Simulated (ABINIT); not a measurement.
**ABINIT run on CsRb₂ScF₆ (P1, 10 atoms in the cell): self-consistent single point**

Method: LDA (PW92), norm-conserving pseudopotentials (PseudoDojo nc-sr-04 LDA standard) (plane waves; ABINIT).

This input was run:

```
# CsRb2ScF6, PseudoDojo nc-sr-04 LDA standard
pp_dirpath "./"
pseudos "Cs.upf, Rb.upf, Sc.upf, F.upf"
acell 3*1.0 Angstrom
rprim
         0.0000000000    4.8429600000    4.8429600000
         4.8429600000    0.0000000000    4.8429600000
         4.8429600000    4.8429600000    0.0000000000
natom 10
ntypat 4
znucl 55 37 21 9
typat 1 2 2 3 4 4 4 4 4 4
xcart
         4.7455244878    4.7475875887    4.8218059507
         7.3674400733    7.2608416807    7.2768137628
         2.5755490865    2.4744571394    2.4400672805
         4.7815318954    4.8223193045    9.5446411709
         1.9942485977    4.7989762373    4.8481758679
         7.7213878049    4.7794784803    4.8874522735
         4.7764806881    2.0306434421    4.8702113359
         4.8176410051    7.6737863510    4.8799408426
         4.7005866619    4.9121901132    2.1059369412
         4.9492000135    4.9293099768    7.5975048881
      Angstrom
ecut 42
occopt 7
tsmear 0.00036749
nband 51
kptopt 1
ngkpt 3 3 3
nshiftk 1
shiftk 0 0 0
nstep 60
tolvrs 1.0e-11
prtwf 0
prtden 0
```

Output, abridged:

```
 Symmetries : space group P1 (#  1); Bravais aP (primitive triclinic)

 -outvars: echo values of preprocessed input variables --------
            acell      1.8897261329E+00  1.8897261329E+00  1.8897261329E+00 Bohr
             ecut      4.20000000E+01 Hartree
              ixc       -1012
         kptrlatt        3    0    0      0    3    0      0    0    3
          kptrlen      3.88280878E+01
            natom          10
            nband          51
            ngfft          80      80      80
             nkpt          14
            nstep          60
             nsym           1
           ntypat           4
           occopt           7
            rprim      0.0000000000E+00  4.8429600000E+00  4.8429600000E+00
                       4.8429600000E+00  0.0000000000E+00  4.8429600000E+00
                       4.8429600000E+00  4.8429600000E+00  0.0000000000E+00
          spgroup           1
           tolvrs      1.00000000E-11
           tsmear      3.67490000E-04 Hartree
            typat      1  2  2  3  4  4  4  4  4  4
             xred      4.9802899999E-01  4.9760300000E-01  4.8227800000E-01
                       7.4027200000E-01  7.6228300000E-01  7.5898500000E-01
                       2.4148200000E-01  2.6235600001E-01  2.6945700000E-01
                       9.8962500000E-01  9.8120300000E-01  6.1130000041E-03
                       7.9010600000E-01  2.1097100000E-01  2.0081200001E-01
                       2.0086299999E-01  8.0832400000E-01  7.8602900000E-01
                       2.1932600000E-01  7.8630100000E-01  1.9997200001E-01
                       7.9869400000E-01  2.0894200001E-01  7.8582999999E-01
                       2.3926900000E-01  1.9557600000E-01  7.7502600000E-01
                       7.8233300000E-01  7.8644000000E-01  2.3549700000E-01
            znucl       55.00000   37.00000   21.00000    9.00000

== DATASET  1 ==================================================================

 Real(R)+Recip(G) space primitive vectors, cartesian coordinates (Bohr,Bohr^-1):
 R(1)=  0.0000000  9.1518681  9.1518681  G(1)= -0.0546337  0.0546337  0.0546337
 R(2)=  9.1518681  0.0000000  9.1518681  G(2)=  0.0546337 -0.0546337  0.0546337
 R(3)=  9.1518681  9.1518681  0.0000000  G(3)=  0.0546337  0.0546337 -0.0546337
 Unit cell volume ucvol=  1.5330603E+03 bohr^3
 Angles (23,13,12)=  6.00000000E+01  6.00000000E+01  6.00000000E+01 degrees

 getcut: wavevector=  0.0000  0.0000  0.0000  ngfft=  80  80  80
         ecut(hartree)=     42.000   => boxcut(ratio)=   2.11873

12 -1012 3 -1 2328                            pspcod,pspxc,lmax,lloc,mmax
     nproj     2     2     2     2

12 -1012 2 -1 2226                            pspcod,pspxc,lmax,lloc,mmax
     nproj     2     2     2     0

12 -1012 2 -1 1622                            pspcod,pspxc,lmax,lloc,mmax
     nproj     2     2     2     0

12 -1012 2 -1 824                             pspcod,pspxc,lmax,lloc,mmax
     nproj     2     2     1     0

   1.07108003E+04                                ecore*ucvol(ha*bohr**3)

_setup2: Arith. and geom. avg. npw (full set) are   19924.778   19924.775

--- !BeginCycle
solver: {iscf: 7, nstep: 60, nline: 4, wfoptalg: 0, }
tolerances: {tolvrs: 1.00E-11, }
...

     iter   Etot(hartree)      deltaE(h)  residm     vres2
 ETOT  1  -273.32450542882    -2.733E+02 2.109E-01 2.613E+03
 ETOT  2  -273.92417060506    -5.997E-01 3.180E-02 9.455E+02
 ETOT  3  -274.10114174764    -1.770E-01 2.300E-02 3.646E+02
 ETOT  4  -274.13359033477    -3.245E-02 1.207E-02 2.433E+01
 ETOT  5  -274.13500617662    -1.416E-03 2.398E-03 7.073E+00
 ETOT  6  -274.13592244176    -9.163E-04 1.084E-03 1.859E+00
   [... 11 lines left out ...]
 ETOT 18  -274.13616192203     4.263E-12 3.326E-04 1.682E-09
 ETOT 19  -274.13616192204    -6.310E-12 6.893E-04 5.667E-10
 ETOT 20  -274.13616192204    -5.059E-12 4.439E-04 5.784E-11
 ETOT 21  -274.13616192203     1.234E-11 3.488E-04 1.456E-11
 ETOT 22  -274.13616192204    -9.834E-12 5.408E-04 3.280E-12

 At SCF step   22       vres2   =  3.28E-12 < tolvrs=  1.00E-11 =>converged.

 Cartesian components of stress tensor (hartree/bohr^3)
  sigma(1 1)=  9.88296920E-05  sigma(3 2)= -6.09307959E-07
  sigma(2 2)=  1.33984324E-04  sigma(3 1)= -1.65957075E-05
  sigma(3 3)=  1.37016710E-04  sigma(2 1)= -2.83492318E-06

 ----iterations are completed or convergence reached----

 reduced coordinates (array xred) for   10 atoms
       0.498028999992      0.497603000004      0.482278000004
       0.740271999996      0.762283000004      0.758985000000
       0.241481999996      0.262356000008      0.269456999996
       0.989625000000      0.981203000004      0.006113000004
       0.790105999998      0.210970999998      0.200812000006
       0.200862999994      0.808324000002      0.786029000002
       0.219325999998      0.786300999998      0.199972000006
       0.798694000002      0.208942000006      0.785829999990
       0.239269000002      0.195575999998      0.775025999998
       0.782333000004      0.786440000000      0.235496999996
 cartesian forces (eV/Angstrom) at end:
    1      0.22934673526414     0.27327298497037    -0.08208722939851
    2      0.04085689838622    -0.18994426680499    -0.09268980753644
    3      0.06458385424288     0.13013964601462    -0.08204952853391
    4      1.31016584638864     0.39842212038408     1.80331388184427
    5     -0.42594637262969     0.00699738278043    -0.01471227691820
    6     -0.87529597910203    -0.03662502569002    -0.29765667062997
    7     -0.08363428704120    -0.54156395984816    -0.20962227784148
    8     -0.07994359797604     0.07651359065433    -0.18008339048048
    9      0.02632275484851    -0.08192053656341    -0.88368297424278
   10     -0.20645585238145    -0.03529193589724     0.03927027373750
 frms,max,avg= 5.0318336E-01 1.8033139E+00   2.150E-07 -1.207E-07  3.674E-08 e/A
 length scales=  1.889726132886  1.889726132886  1.889726132886 bohr
              =  1.000000000000  1.000000000000  1.000000000000 angstroms
 Fermi (or HOMO) energy (hartree) =   0.03508   Average Vxc (hartree)=  -0.31702
 Eigenvalues (hartree) for nkpt=  14  k points:
 kpt#   1, nband= 51, wtk=  0.03704, kpt=  0.0000  0.0000  0.0000 (reduced coord)
  -1.72168   -0.96201   -0.95700   -0.95579   -0.93408   -0.93374   -0.77014   -0.76152
  -0.75633   -0.74143   -0.73970   -0.72328   -0.68962   -0.35052   -0.35034   -0.35016
  -0.34801   -0.34723   -0.34689   -0.22174   -0.22074   -0.22030   -0.13605   -0.13099
  -0.12874   -0.12667   -0.12542   -0.12271   -0.10050   -0.09432   -0.09087   -0.08811
  -0.08521   -0.07969   -0.07520   -0.07416   -0.06681   -0.05855   -0.05259   -0.05205
   0.13251    0.19207    0.19494    0.19716    0.22620    0.22702    0.25519    0.25960
   0.26204    0.26606    0.26947
      occupation numbers for kpt#   1
   2.00000    2.00000    2.00000    2.00000    2.00000    2.00000    2.00000    2.00000
   2.00000    2.00000    2.00000    2.00000    2.00000    2.00000    2.00000    2.00000
   2.00000    2.00000    2.00000    2.00000    2.00000    2.00000    2.00000    2.00000
   2.00000    2.00000    2.00000    2.00000    2.00000    2.00000    2.00000    2.00000
   2.00000    2.00000    2.00000    2.00000    2.00000    2.00000    2.00000    2.00000
   0.00000    0.00000    0.00000    0.00000    0.00000    0.00000    0.00000    0.00000
   0.00000    0.00000    0.00000
 prteigrs : prtvol=0 or 1, do not print more k-points.

--- !EnergyTerms
comment             : Components of total free energy in Hartree
kinetic             :  1.33777757909013E+02
hartree             :  9.56619142662411E+01
xc                  : -6.13989793904352E+01
Ewald energy        : -1.52060609976024E+02
psp_core            :  6.98654844439582E+00
local_psp           : -2.84284479873841E+02
non_local_psp       : -1.28183133013894E+01
internal            : -2.74136161922039E+02
'-kT*entropy'       : -1.04233140716492E-18
total_energy        : -2.74136161922039E+02
total_energy_eV     : -7.45962433196773E+03
band_energy         : -3.22151280792413E+01
...

-Cartesian components of stress tensor (GPa)         [Pressure= -3.6269E+00 GPa]
- sigma(1 1)=  2.90766943E+00  sigma(3 2)= -1.79264560E-02
- sigma(2 2)=  3.94195424E+00  sigma(3 1)= -4.88262490E-01
- sigma(3 3)=  4.03117011E+00  sigma(2 1)= -8.34063056E-02

 Calculation completed.
```

The run converged in 22 iterations.

The starting cell comes from a database of computed structures (which also holds hypothetical and non-ambient phases and stackings), without a prior relaxation at this level. Its atoms were displaced at random from the sites of space group no. 225. With a pressure of about -4 GPa the cell is away from its equilibrium volume at this level. Forces in this geometry exceed 1 eV/Å.

Cost on one core of a shared machine: roughly 30 min.
